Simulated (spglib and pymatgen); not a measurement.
Simulated powder pattern, Cu Kα1, λ = 1.54056 Å (kinematic, ideal powder, no thermal factors, no anomalous dispersion; the 14 strongest lines at most, above 1 %, up to 2θ = 90°):

| 2θ (°) | I/Imax (%) |
|---|---|
| 21.61 | 57 |
| 29.93 | 71 |
| 31.55 | 47 |
| 36.40 | 72 |
| 44.04 | 43 |
| 48.47 | 100 |
| 55.18 | 35 |
| 56.18 | 62 |
| 64.75 | 12 |
| 64.83 | 16 |
| 68.81 | 7.4 |
| 73.89 | 6.4 |
| 77.31 | 22 |
| 82.55 | 11 |

Question: To which candidate does the pattern belong?
(A) CoS2, Pbca (No. 61), a = 5.4444 Å, b = 5.5685 Å, c = 5.5395 Å, α = β = γ = 90.00°
(B) WS2, P-3m1 (No. 164), a = b = 3.1832 Å, c = 23.6688 Å, α = β = 90.00°, γ = 120.00°
(C) Co2S3, R-3c, hexagonal axes (No. 167), a = b = 5.6667 Å, c = 15.0290 Å, α = β = 90.00°, γ = 120.00°
(D) MgS, P6₃mc (No. 186), a = b = 4.0346 Å, c = 6.4323 Å, α = β = 90.00°, γ = 120.00°

Answer: C, Co2S3, R-3c, hexagonal axes (No. 167), a = b = 5.6667 Å, c = 15.0290 Å, α = β = 90.00°, γ = 120.00°

Other candidates: MgS, DFT-relaxed, Materials Project mp-1185942; WS2, DFT-relaxed, Materials Project mp-1023925; CoS2, DFT-relaxed, Materials Project mp-850049.

Structure: Materials Project mp-1183728, relaxed with DFT. By spglib and pymatgen, symprec 0.01 Å.
